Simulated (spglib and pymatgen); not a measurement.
## NbAlCu: a form to analyse

NbAlCu: orthorhombic, a = 8.0789 Å, b = 5.0664 Å, c = 8.5631 Å, α = 90.00°, β = 90.00°, γ = 90.00°.

Question: Give the spacings of the planes (2 2 -1) and (111) and the angle between them.

Answer: d(2 2 -1) = 2.082 Å, d(111) = 3.837 Å, angle between normals 40.7°; both lie in the zone [1 -1 0].

Question: Compute d for (-2 2 1) and (212) and their interplanar angle.

Answer: d(-2 2 1) = 2.082 Å, d(212) = 2.542 Å, angle between normals 76.6°; both lie in the zone [1 2 -2].

Question: Give the spacings of the planes (2 -1 2) and (2 -1 -1) and the angle between them.

Answer: d(2 -1 2) = 2.542 Å, d(2 -1 -1) = 2.963 Å, angle between normals 56.7°; both lie in the zone [120].

The structure is the DFT-relaxed one (GGA, GGA+U or r2SCAN) of Materials Project entry mp-1220484. Analysis: spglib and pymatgen, 0.01 Å.
